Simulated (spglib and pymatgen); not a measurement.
**Ce(P$_{3}$Ru)$_{4}$: one structure**

Space group Im-3 (No. 204); a = b = c = 8.055 Å, α = β = γ = 90.00°

```
atom  site  symmetry       x       y       z
----  ----  --------  ------  ------  ------
Ce      2a      m-3.  0.0000  0.0000  0.0000
P      24g       m..  0.0000  0.3566  0.1433
Ru      8c      .-3.  0.2500  0.2500  0.2500
```

Which lines does a powder of this crystal give with Cu Kα1 radiation (λ = 1.54056 Å)?

Simulated powder pattern, Cu Kα1, λ = 1.54056 Å (kinematic, ideal powder, no thermal factors, no anomalous dispersion; the 30 strongest lines at most, above 1 %, up to 2θ = 90°):

```json
[
 {"2θ (°)": "15.54", "I/Imax (%)": "15", "hkl": "(110)"},
 {"2θ (°)": "22.05", "I/Imax (%)": "22", "hkl": "(200)"},
 {"2θ (°)": "27.09", "I/Imax (%)": "8.8", "hkl": "(211)"},
 {"2θ (°)": "31.38", "I/Imax (%)": "100", "hkl": "(220)"},
 {"2θ (°)": "35.20", "I/Imax (%)": "45", "hkl": "(301)+(310)"},
 {"2θ (°)": "38.69", "I/Imax (%)": "9.9", "hkl": "(222)"},
 {"2θ (°)": "41.93", "I/Imax (%)": "31", "hkl": "(312)+(321)"},
 {"2θ (°)": "44.98", "I/Imax (%)": "15", "hkl": "(400)"},
 {"2θ (°)": "47.87", "I/Imax (%)": "2.2", "hkl": "(411)+(330)"},
 {"2θ (°)": "50.64", "I/Imax (%)": "30", "hkl": "(420)+(402)"},
 {"2θ (°)": "55.87", "I/Imax (%)": "54", "hkl": "(422)"},
 {"2θ (°)": "58.36", "I/Imax (%)": "22", "hkl": "(431)+(501)"},
 {"2θ (°)": "63.17", "I/Imax (%)": "4.9", "hkl": "(512)+(521)"},
 {"2θ (°)": "65.49", "I/Imax (%)": "8.4", "hkl": "(440)"},
 {"2θ (°)": "67.78", "I/Imax (%)": "1.8", "hkl": "(530)+(433)"},
 {"2θ (°)": "70.02", "I/Imax (%)": "1.2", "hkl": "(442)+(600)"},
 {"2θ (°)": "72.24", "I/Imax (%)": "2.5", "hkl": "(523)+(532)"},
 {"2θ (°)": "74.43", "I/Imax (%)": "21", "hkl": "(602)+(620)"},
 {"2θ (°)": "76.59", "I/Imax (%)": "3.7", "hkl": "(514)+(541)"},
 {"2θ (°)": "78.74", "I/Imax (%)": "4.8", "hkl": "(622)"},
 {"2θ (°)": "80.87", "I/Imax (%)": "5.7", "hkl": "(613)+(631)"},
 {"2θ (°)": "82.98", "I/Imax (%)": "11", "hkl": "(444)"},
 {"2θ (°)": "85.09", "I/Imax (%)": "2.4", "hkl": "(543)+(550)"},
 {"2θ (°)": "87.19", "I/Imax (%)": "5.8", "hkl": "(640)+(604)"},
 {"2θ (°)": "89.29", "I/Imax (%)": "1.2", "hkl": "(552)+(721)"}
]
```

Structure: Materials Project mp-10069, relaxed with DFT. Analysis: spglib and pymatgen, 0.01 Å.
